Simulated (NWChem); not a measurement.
Species: C$_{3}$H$_{7}$FOSi; SMILES C=C[Si@H](F)CO

```xyz
13

C      0.1136    -2.6294    -0.5084
C      0.7574    -1.6911     0.2167
Si     0.0157    -0.0146     0.5606
F     -1.5225    -0.0135    -0.0593
C      0.8309     1.4352    -0.3548
O     -0.0073     2.5855    -0.2485
H     -0.8979    -2.4482    -0.9108
H      0.5604    -3.6149    -0.7262
H      1.7670    -1.9233     0.6064
H     -0.0990     0.2803     2.0287
H      1.8110     1.6926     0.1017
H      1.0509     1.1503    -1.4151
H     -0.8867     2.3173    -0.5777
```
Atoms are numbered in this order, from 1.

Computed with NWChem. Pople sets run with spherical d functions. All runs use the structure optimised with PBE-D3(BJ)/def2-SVP. Vzz is the largest principal value of the second derivative of the potential at the nucleus (NWChem prints the opposite sign); η is the asymmetry. Non-relativistic.

| level | Vzz O6 (a.u.) | η O6 | relative time |
|---|---|---|---|
| PBE0/cc-pVTZ | -1.913 | 0.83 | 10 |
| PBE0/6-31G* | -1.881 | 0.79 | 1 |
| PBE/def2-SVP | -1.863 | 0.83 | 1 |
| PBE/6-31G* | -1.840 | 0.78 | 1 |

The last column is a rough cost ratio, cheapest run = 1.
